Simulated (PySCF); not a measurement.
Gas-phase reaction: 6 SiH2Cl = SiH + 3 SiH3 + 2 SiHCl3

Computed with PySCF and rigid-rotor harmonic-oscillator thermochemistry at 1 bar. † marks an energy on the PBE0/def2-TZVP geometry and frequencies. MP2 freezes the core. Open shells (unrestricted): SiH2Cl (multiplicity 2), SiH (multiplicity 2), SiH3 (multiplicity 2); the rest are closed-shell singlets. Spin-orbit splitting is ignored; it lowers the true energy and changes the entropy of SiH. SiH2Cl: computed as isolated molecules; such fragments, hydroxides, amides, oligomers or adducts are transient or little studied in the gas. MP2 isn't extrapolated to the basis-set limit.

M06-2X/def2-TZVP† gives ΔH°(298 K) = -156 kJ.

Problem. What do r2SCAN/def2-TZVP†, MP2/def2-TZVPP†, ωB97M-V/def2-TZVP† give?

Solution. r2SCAN/def2-TZVP†: -133 kJ; MP2/def2-TZVPP†: -189 kJ; ωB97M-V/def2-TZVP†: -198 kJ. For scale, ΔH°(298 K) is -156 kJ at this level, -198 kJ at ωB97M-V/def2-TZVP†, and runs from -209 to -81 kJ over the 20 levels computed.
